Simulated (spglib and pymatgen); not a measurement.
Simulated powder pattern, Fe Kα, λ = 1.93735 Å (kinematic, ideal powder, no thermal factors, no anomalous dispersion; the 14 strongest lines at most, above 1 %, up to 2θ = 90°):

| 2θ (°) | I/Imax (%) |
|---|---|
| 15.56 | 100 |
| 20.97 | 11 |
| 22.86 | 24 |
| 26.06 | 60 |
| 34.75 | 41 |
| 35.48 | 19 |
| 36.69 | 59 |
| 40.01 | 24 |
| 42.64 | 31 |
| 45.70 | 10 |
| 45.72 | 29 |
| 47.93 | 11 |
| 49.46 | 10 |
| 81.47 | 15 |

Task: Which structure gives this pattern?
A) Al2P3H3O9, P6₃/m (No. 176), a = b = 7.9827 Å, c = 7.1817 Å, α = β = 90.00°, γ = 120.00°
B) Fe2P3H3O9, P6₃/m (No. 176), a = b = 8.1598 Å, c = 7.4891 Å, α = β = 90.00°, γ = 120.00°
C) LiFeP2O7, C2 (No. 5), a = 6.6073 Å, b = 8.2224 Å, c = 4.5660 Å, α = γ = 90.00°, β = 103.77°
D) AlFePO5, P2₁/c (No. 14), a = 7.2277 Å, b = 10.6472 Å, c = 5.5597 Å, α = γ = 90.00°, β = 98.16°

Result: D, AlFePO5, P2₁/c (No. 14), a = 7.2277 Å, b = 10.6472 Å, c = 5.5597 Å, α = γ = 90.00°, β = 98.16°

Other candidates: Fe2P3H3O9, DFT-relaxed, Materials Project mp-23972; Al2P3H3O9, DFT-relaxed, Materials Project mp-23995; LiFeP2O7, DFT-relaxed, Materials Project mp-26181.

The structure is the DFT-relaxed one (GGA, GGA+U or r2SCAN) of Materials Project entry mp-17477. Analysis: spglib and pymatgen, 0.01 Å.
